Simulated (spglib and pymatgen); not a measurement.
## CeCo4B in P6/mmm

Space group P6/mmm (No. 191); a = 4.9957 Å, b = 4.9957 Å, c = 6.9020 Å, α = 90.00°, β = 90.00°, γ = 120.00°

```csv
atom,site,symmetry,x,y,z
Ce,1b,6/mmm,0.0000,0.0000,0.5000
Ce,1a,6/mmm,0.0000,0.0000,0.0000
Co,2c,-6m2,0.3333,0.6667,0.0000
Co,6i,2mm,0.5000,0.5000,0.2898
B,2d,-6m2,0.3333,0.6667,0.5000
```

Task: Decompose the zone-centre vibrations into irreducible representations and say which are IR or Raman active.

Result: Point group 6/mmm, 12 atoms in the primitive cell, 36 modes. Γ = A1g + 3B1g + B2g + 2E1g + 3E2g + 5A2u + B1u + B2u + 6E1u + E2u. Acoustic: A2u + E1u. IR active: 4A2u + 5E1u. Raman active: A1g + 2E1g + 3E2g. Silent: 3B1g + B2g + B1u + B2u + E2u. (Labels as in phonopy's character tables, standard setting.)

The structure is the DFT-relaxed one (GGA, GGA+U or r2SCAN) of Materials Project entry mp-21878. By spglib and pymatgen, symprec 0.01 Å.
